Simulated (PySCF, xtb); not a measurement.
C₂H₃BO₃, SMILES B1(C(CO1)=O)O. The values are those of a single conformer.

Harmonic wavenumbers (cm⁻¹) from GFN2-xTB (xtb) at its own minimum, in rising order: 140, 245, 254, 495, 533, 565, 627, 703, 876, 887, 947, 1027, 1091, 1128, 1209, 1399, 1427, 1839, 2955, 2963, 3625.

Problem. What does PBE-D3(BJ)/def2-SVP (PySCF 2.14.0) give at its own minimum? (Estimate from the structure and the level; the computed values follow.)

Solution. 152, 246, 277, 487, 488, 597, 631, 678, 896, 906, 941, 978, 1117, 1153, 1259, 1396, 1514, 1839, 2971, 3042, 3768. Paired by order, the mean absolute difference is 32 cm⁻¹ and the zero-point energies are 35.6 and 36.2 kcal/mol.
